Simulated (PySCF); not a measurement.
FH5O2Si2, SMILES O[Si@@H](F)O[SiH3]. Geometry optimised at PBE-D3(BJ)/def2-SVP. The structure was generated by enumeration; whether it is a known compound was not checked. The values are those of a single conformer.

Task: Give the equilibrium geometry at PBE-D3(BJ)/def2-SVP (PySCF confirms it by a frequency run) as a Z-matrix. (An estimate is asked for; the answer gives what the named calculation found.)

Result: This is not unique; one that fits is 
```
O
Si 1 1.6580
F 2 1.6372 1 106.03
O 2 1.6538 3 111.01 1 120.76
H 4 0.9732 2 116.33 3 -71.98
Si 1 1.6836 2 138.31 3 -16.81
H 2 1.4821 3 108.98 1 -121.52
H 6 1.4994 1 107.32 2 -168.27
H 6 1.5032 8 109.54 1 119.69
H 6 1.5036 8 109.78 9 120.02
```
Charge 0, spin multiplicity 1.
